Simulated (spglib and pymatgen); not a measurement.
**Ta2Pd3Se8 in Pbam**

Space group Pbam (No. 55); a = 11.126 Å, b = 15.475 Å, c = 3.583 Å, α = β = γ = 90.00°

```
atom  site  symmetry       x       y       z
----  ----  --------  ------  ------  ------
Ta      4h       ..m  0.1959  0.1250  0.5000
Pd      4g       ..m  0.3523  0.2249  0.0000
Pd      2a     ..2/m  0.0000  0.0000  0.0000
Se      4h       ..m  0.4257  0.1276  0.5000
Se      4h       ..m  0.2261  0.2887  0.5000
Se      4g       ..m  0.0276  0.1567  0.0000
Se      4g       ..m  0.2207  0.0026  0.0000
```

Question: Expand the sites to the full conventional cell.

Answer: 26 atoms, in fractional coordinates:

```tsv
atom	x	y	z
Ta	0.1959	0.1250	0.5000
Ta	0.3041	0.6250	0.5000
Ta	0.6959	0.3750	0.5000
Ta	0.8041	0.8750	0.5000
Pd	0.1477	0.7249	0.0000
Pd	0.3523	0.2249	0.0000
Pd	0.6477	0.7751	0.0000
Pd	0.8523	0.2751	0.0000
Pd	0.0000	0.0000	0.0000
Pd	0.5000	0.5000	0.0000
Se	0.0743	0.6276	0.5000
Se	0.4257	0.1276	0.5000
Se	0.5743	0.8724	0.5000
Se	0.9257	0.3724	0.5000
Se	0.2261	0.2887	0.5000
Se	0.2739	0.7887	0.5000
Se	0.7261	0.2113	0.5000
Se	0.7739	0.7113	0.5000
Se	0.0276	0.1567	0.0000
Se	0.4724	0.6567	0.0000
Se	0.5276	0.3433	0.0000
Se	0.9724	0.8433	0.0000
Se	0.2207	0.0026	0.0000
Se	0.2793	0.5026	0.0000
Se	0.7207	0.4974	0.0000
Se	0.7793	0.9974	0.0000
```

The structure is the DFT-relaxed one (GGA, GGA+U or r2SCAN) of Materials Project entry mp-18010. Worked out with spglib and pymatgen to 0.01 Å.
